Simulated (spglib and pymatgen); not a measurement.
```cif
data_BaGa2GeSe6
_chemical_formula_sum 'Ba1 Ga2 Ge1 Se6'
_space_group_name_H-M_alt 'P1'
_space_group_IT_number 1
_space_group_name_Hall 'P 1'
_cell_length_a 6.63780
_cell_length_b 6.67983
_cell_length_c 6.68090
_cell_angle_alpha 100.303
_cell_angle_beta 100.659
_cell_angle_gamma 99.854
loop_
_atom_site_label
_atom_site_type_symbol
_atom_site_symmetry_multiplicity
_atom_site_Wyckoff_symbol
_atom_site_fract_x
_atom_site_fract_y
_atom_site_fract_z
_atom_site_occupancy
Ba1 Ba 1 a 0.99780 0.99780 0.99650 1
Ga1 Ga 1 a 0.81690 0.54030 0.40080 1
Ga2 Ga 1 a 0.54690 0.39810 0.82060 1
Ge1 Ge 1 a 0.39950 0.82020 0.54360 1
Se1 Se 1 a 0.25920 0.12990 0.58070 1
Se2 Se 1 a 0.13850 0.58780 0.26300 1
Se3 Se 1 a 0.58430 0.26170 0.13470 1
Se4 Se 1 a 0.73440 0.88650 0.45430 1
Se5 Se 1 a 0.88730 0.45380 0.73960 1
Se6 Se 1 a 0.45100 0.73950 0.88180 1
```

Question: Describe the stacking of atomic layers parallel to (001) and the surface mesh of an ideal cut.

Answer: Surface mesh 6.638 Å × 6.680 Å, angle 99.9°, area 43.69 Å². The stacking repeats (up to a lateral shift) every 6.409 Å. Layers (atoms within 0.1 Å grouped), per mesh:

| layer | height (Å) | atoms | formal charge | gap to next (Å) |
|---|---|---|---|---|
| 1 | 0.00 | Se | -2 | 0.52 |
| 2 | 0.52 | Ga | +3 | 0.39 |
| 3 | 0.91 | Se | -2 | 0.74 |
| 4 | 1.65 | Ba | +2 | 0.89 |
| 5 | 2.53 | Se | -2 | 0.82 |
| 6 | 3.35 | Se | -2 | 0.88 |
| 7 | 4.24 | Ga | +3 | 0.34 |
| 8 | 4.58 | Se | -2 | 0.57 |
| 9 | 5.15 | Ge | +4 | 0.24 |
| 10 | 5.39 | Se | -2 | 1.02 |

With formal charges Ba +2, Ga +3, Ge +4, Se -2: every repeat unit of whole layers carries a dipole, Tasker type III (polar); the ideal cut needs charge compensation.

Coordinates from mp-1227970 of the Materials Project (computed, not measured). Worked out with spglib and pymatgen to 0.01 Å.
